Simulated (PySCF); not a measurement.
Gas-phase reaction: B₃O₃H₃ + 3 F₂ + 2 BH₂F = B(OH)₃ + 4 BHF₂

Computed with PySCF (xtb for GFN2) and rigid-rotor harmonic-oscillator thermochemistry at 1 bar. † marks an energy on the PBE0/def2-TZVP geometry and frequencies; other levels use their own. 6-31G* has spherical d functions here. All species are closed-shell singlets. B3LYP is the form with VWN-RPA correlation. BH₂F: computed as isolated molecules; such fragments, hydroxides, amides, oligomers or adducts are transient or little studied in the gas.

HF/def2-TZVP† gives ΔH°(298 K) = -2297 kJ.

Problem. What do LDA/def2-TZVP†, B3LYP/6-31G*, GFN2-xTB give?

Solution. LDA/def2-TZVP†: -2167 kJ; B3LYP/6-31G*: -2040 kJ; GFN2-xTB: -1533 kJ. For scale, ΔH°(298 K) is -2297 kJ at this level, -2145 kJ at ωB97M-V/def2-TZVP†, and runs from -2297 to -1533 kJ over the 20 levels computed.
